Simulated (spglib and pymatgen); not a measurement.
Simulated powder pattern, Cu Kα1, λ = 1.54056 Å (kinematic, ideal powder, no thermal factors, no anomalous dispersion; the 14 strongest lines at most, above 1 %, up to 2θ = 90°):

| 2θ (°) | I/Imax (%) |
|---|---|
| 31.77 | 100 |
| 32.24 | 17 |
| 35.00 | 7.2 |
| 35.60 | 8.2 |
| 38.86 | 23 |
| 39.10 | 23 |
| 51.35 | 9.0 |
| 51.55 | 8.9 |
| 56.31 | 15 |
| 57.20 | 7.5 |
| 63.70 | 8.4 |
| 65.95 | 12 |
| 66.28 | 12 |
| 66.39 | 8.2 |

Problem. Which structure gives this pattern?
(A) La3Co2Sn7, Cmmm (No. 65), a = 4.6040 Å, b = 27.7424 Å, c = 4.6313 Å, α = β = γ = 90.00°
(B) LaSn2Rh, Cmcm (No. 63), a = 4.5481 Å, b = 18.7578 Å, c = 4.6099 Å, α = β = γ = 90.00°
(C) LaNiSn2, Cmcm (No. 63), a = 4.5327 Å, b = 18.2811 Å, c = 4.5508 Å, α = β = γ = 90.00°
(D) LaSn2Pd, Cmcm (No. 63), a = 4.5569 Å, b = 19.2588 Å, c = 4.6326 Å, α = β = γ = 90.00°

Solution. A, La3Co2Sn7, Cmmm (No. 65), a = 4.6040 Å, b = 27.7424 Å, c = 4.6313 Å, α = β = γ = 90.00°

Other candidates: LaSn2Pd, DFT-relaxed, Materials Project mp-978016; LaSn2Rh, DFT-relaxed, Materials Project mp-1086668; LaNiSn2, DFT-relaxed, Materials Project mp-1084757.

The structure is the DFT-relaxed one (GGA, GGA+U or r2SCAN) of Materials Project entry mp-11356. Worked out with spglib and pymatgen to 0.01 Å.
